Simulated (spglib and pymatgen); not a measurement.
Space group Pnma (No. 62); a = 18.006 Å, b = 6.723 Å, c = 6.537 Å, α = β = γ = 90.00°

```
atom  site  symmetry       x       y       z
----  ----  --------  ------  ------  ------
Cs      4c       .m.  0.2171  0.2500  0.5108
Ce      4c       .m.  0.0232  0.7500  0.2129
Si      4c       .m.  0.4145  0.2500  0.2151
S       4c       .m.  0.1553  0.7500  0.4574
S       4c       .m.  0.0284  0.2500  0.3718
S       8d         1  0.3969  0.0014  0.4096
```

Q: What layers does a cut along (010) meet, and what is the surface unit cell?

A: Surface mesh 6.537 Å × 18.006 Å, angle 90.0°, area 117.71 Å². The stacking repeats (up to a lateral shift) every 6.723 Å. Layers (atoms within 0.1 Å grouped), per mesh:

```
layer  height (Å)           atoms  gap to next (Å)
-----  ----------  --------------  ---------------
1            0.01              S4             1.68
2            1.69  Ce2 Cs2 S4 Si2             1.68
3            3.37              S4             1.68
4            5.05  Ce2 Cs2 S4 Si2             1.68
```

Coordinates from mp-1194418 of the Materials Project (computed, not measured). By spglib and pymatgen, symprec 0.01 Å.
